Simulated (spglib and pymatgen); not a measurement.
A powder of KNaSO4 is trigonal.

Simulated powder pattern, Cu Kα, λ = 1.54184 Å (kinematic, ideal powder, no thermal factors, no anomalous dispersion; the 18 strongest lines at most, above 1 %, up to 2θ = 90°):

| 2θ (°) | I/Imax (%) |
|---|---|
| 18.02 | 21 |
| 21.82 | 21 |
| 24.52 | 19 |
| 30.60 | 62 |
| 31.48 | 100 |
| 36.51 | 12 |
| 37.15 | 9.6 |
| 38.63 | 16 |
| 41.59 | 13 |
| 44.48 | 52 |
| 55.50 | 16 |
| 56.05 | 14 |
| 63.71 | 11 |
| 65.71 | 19 |
| 67.23 | 5.5 |
| 72.80 | 7.4 |
| 74.21 | 9.5 |
| 84.68 | 6.0 |

Question: Index the lines and give the lattice centring and cell parameters.

Answer: Centring P, a = b = 5.684 Å, c = 7.260 Å, α = β = 90.00°, γ = 120.00°. Lines: 18.02° (1 0 -1 0), 21.82° (1 0 -1 1)+(0 1 -1 1), 24.52° (0002), 30.60° (0 1 -1 2)+(1 0 -1 2), 31.48° (1 1 -2 0), 36.51° (2 0 -2 0), 37.15° (0003), 38.63° (0 2 -2 1)+(2 0 -2 1), 41.59° (0 1 -1 3)+(1 0 -1 3), 44.48° (2 0 -2 2)+(0 2 -2 2), 55.50° (1 2 -3 2)+(2 1 -3 2), 56.05° (3 0 -3 0), 63.71° (0 2 -2 4)+(2 0 -2 4), 65.71° (2 2 -4 0), 67.23° (1 0 -1 5)+(0 1 -1 5), 72.80° (2 1 -3 4)+(1 2 -3 4), 74.21° (3 1 -4 2)+(1 3 -4 2), 84.68° (2 1 -3 5)+(1 2 -3 5). The structure behind the pattern has space group P-3m1 (No. 164); the lines alone need not fix it.

Structure: Materials Project mp-555552, relaxed with DFT. By spglib and pymatgen, symprec 0.01 Å.
